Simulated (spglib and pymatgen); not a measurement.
A powder of LaInAu is hexagonal.

Simulated powder pattern, Fe Kα, λ = 1.93735 Å (kinematic, ideal powder, no thermal factors, no anomalous dispersion; the 18 strongest lines at most, above 1 %, up to 2θ = 90°):

| 2θ (°) | I/Imax (%) |
|---|---|
| 28.59 | 23 |
| 30.95 | 12 |
| 39.07 | 63 |
| 42.63 | 100 |
| 44.32 | 31 |
| 50.65 | 37 |
| 52.14 | 44 |
| 53.61 | 27 |
| 59.19 | 10 |
| 61.87 | 5.5 |
| 61.88 | 6.2 |
| 68.30 | 10 |
| 72.02 | 15 |
| 76.86 | 23 |
| 81.59 | 13 |
| 82.77 | 31 |
| 83.95 | 8.4 |
| 87.45 | 8.4 |

Question: Index the lines and give the lattice centring and cell parameters.

Answer: Centring P, a = b = 7.845 Å, c = 4.296 Å, α = β = 90.00°, γ = 120.00°. Lines: 28.59° (1 1 -2 0), 30.95° (1 0 -1 1), 39.07° (1 1 -2 1), 42.63° (2 0 -2 1), 44.32° (2 1 -3 0), 50.65° (3 0 -3 0), 52.14° (2 1 -3 1), 53.61° (0002), 59.19° (2 2 -4 0), 61.87° (3 1 -4 0), 61.88° (1 1 -2 2), 68.30° (3 1 -4 1), 72.02° (2 1 -3 2), 76.86° (3 0 -3 2), 81.59° (4 1 -5 0), 82.77° (3 2 -5 1), 83.95° (2 2 -4 2), 87.45° (4 1 -5 1). The structure behind the pattern has space group P-62m (No. 189); the lines alone need not fix it.

The structure is the DFT-relaxed one (GGA, GGA+U or r2SCAN) of Materials Project entry mp-21438. By spglib and pymatgen, symprec 0.01 Å.
